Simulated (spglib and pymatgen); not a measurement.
**AlPO4 structure problem**

```cif
data_Al3O12P3
_chemical_formula_sum 'Al3 P3 O12'
_space_group_name_H-M_alt 'P6422'
_space_group_IT_number 181
_space_group_name_Hall 'P 64 2 (0 0 2)'
_cell_length_a 5.11334
_cell_length_b 5.11334
_cell_length_c 11.25436
_cell_angle_alpha 90.000
_cell_angle_beta 90.000
_cell_angle_gamma 120.000
loop_
_atom_site_label
_atom_site_type_symbol
_atom_site_symmetry_multiplicity
_atom_site_Wyckoff_symbol
_atom_site_fract_x
_atom_site_fract_y
_atom_site_fract_z
_atom_site_occupancy
Al1 Al 3 d 0.50000 0.00000 0.50000 1
P1 P 3 c 0.50000 0.00000 0.00000 1
O1 O 12 k 0.42087 0.19399 0.07738 1
```

Question: Compute the powder pattern for Cu Kα radiation (λ = 1.54184 Å).

Answer: Simulated powder pattern, Cu Kα, λ = 1.54184 Å (kinematic, ideal powder, no thermal factors, no anomalous dispersion; the 30 strongest lines at most, above 1 %, up to 2θ = 90°):

| 2θ (°) | d (Å) | I/Imax (%) | hkl |
|---|---|---|---|
| 20.05 | 4.428 | 18 | (1 0 -1 0) |
| 21.57 | 4.121 | 2.4 | (1 0 -1 1) |
| 25.60 | 3.480 | 100 | (1 0 -1 2) |
| 35.10 | 2.557 | 3.7 | (1 1 -2 0) |
| 37.89 | 2.375 | 1.7 | (1 0 -1 4) |
| 40.75 | 2.214 | 3.3 | (2 0 -2 0) |
| 43.95 | 2.060 | 4.2 | (2 0 -2 2) |
| 48.09 | 1.892 | 20 | (1 1 -2 4) |
| 52.60 | 1.740 | 2.2 | (2 0 -2 4) |
| 57.44 | 1.604 | 7.3 | (2 1 -3 2) |
| 62.97 | 1.476 | 1.6 | (3 0 -3 0) |
| 64.81 | 1.438 | 4.5 | (2 1 -3 4) |
| 65.18 | 1.431 | 9.0 | (2 0 -2 6) |
| 65.36 | 1.428 | 1.2 | (3 0 -3 2) |
| 72.28 | 1.307 | 2.4 | (3 0 -3 4) |
| 74.18 | 1.278 | 2.5 | (2 2 -4 0) |
| 76.24 | 1.249 | 4.0 | (2 1 -3 6) |
| 77.43 | 1.233 | 3.6 | (1 1 -2 8) |
| 79.95 | 1.200 | 5.4 | (3 1 -4 2) |
| 86.45 | 1.126 | 1.8 | (3 1 -4 4) |
| 88.27 | 1.107 | 1.5 | (4 0 -4 0) |
| 89.95 | 1.091 | 1.8 | (1 0 -1 10) |

Coordinates from mp-560151 of the Materials Project (computed, not measured). Worked out with spglib and pymatgen to 0.01 Å.
